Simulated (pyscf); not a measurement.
F–SiH(SiH₃)–GeH₃ + H₂ + H₂O → H₃Si–SiH₂–GeH₃ + HF + H₂O (multi-bond step; singlet surface; F–Si, H–H, H–O broken, H–Si, F–H, H–O formed). Optimised with ωB97X-D3(BJ)/def2-SVP in PySCF. Energies in kJ/mol from the separated reactants.

```csv
level,barrier,reaction energy
ωB97X-D3(BJ)/def2-TZVP,180.4,+94.4
PBE/def2-TZVP,[?],[?]
B3LYP-D3(BJ)/def2-TZVP,174.4,+98.7
M06-2X/def2-TZVP,187.2,+100.7
ωB97M-D3(BJ)/def2-TZVP,[?],+93.7
HF/def2-TZVP,290.4,+91.2
```

Task: Fill in the missing entries.

Result: 
- PBE/def2-TZVP, barrier: 147.3
- PBE/def2-TZVP, reaction energy: +90.8
- ωB97M-D3(BJ)/def2-TZVP, barrier: 175.5

The functionals in the table span 39.9 kJ/mol in this barrier, from PBE to M06-2X. On the reactant side the descent ends in a complex (not fully relaxed), 25.0 kJ/mol under the separated species and 205.4 kJ/mol under the saddle at ωB97X-D3(BJ)/def2-TZVP. On the product side the descent ends in a bound adduct, 60.5 kJ/mol under the separated species and 146.5 kJ/mol under the saddle at ωB97X-D3(BJ)/def2-TZVP. One saddle was located; it need not be the lowest between these sides. Elements up to Kr have no core potential and no relativistic terms here.
